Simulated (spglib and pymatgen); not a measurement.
Space group Pnma (No. 62); a = 5.2464 Å, b = 3.6716 Å, c = 6.9489 Å, α = 90.00°, β = 90.00°, γ = 90.00°

| atom | site | symmetry | x | y | z |
|---|---|---|---|---|---|
| Fe | 4c | .m. | 0.0387 | 0.2500 | 0.6975 |
| Si | 4c | .m. | 0.2275 | 0.2500 | 0.3812 |
| Ni | 4c | .m. | 0.1566 | 0.2500 | 0.0583 |

### Question
Describe the stacking of atomic layers parallel to (100) and the surface mesh of an ideal cut.

### Answer
Surface mesh 3.672 Å × 6.949 Å, angle 90.0°, area 25.51 Å². The stacking repeats (up to a lateral shift) every 5.246 Å. Layers (atoms within 0.1 Å grouped), per mesh:

```
layer  height (Å)  atoms  gap to next (Å)
-----  ----------  -----  ---------------
1            0.00     Fe             0.41
2            0.41     Fe             0.62
3            1.02     Ni             0.37
4            1.40     Si             0.24
5            1.63     Si             0.37
6            2.00     Ni             0.62
7            2.62     Fe             0.41
8            3.03     Fe             0.62
9            3.65     Ni             0.37
10           4.02     Si             0.24
11           4.26     Si             0.37
12           4.63     Ni             0.62
```

The structure is the DFT-relaxed one (GGA, GGA+U or r2SCAN) of Materials Project entry mp-1103705. (spglib and pymatgen; tolerance 0.01 Å.)
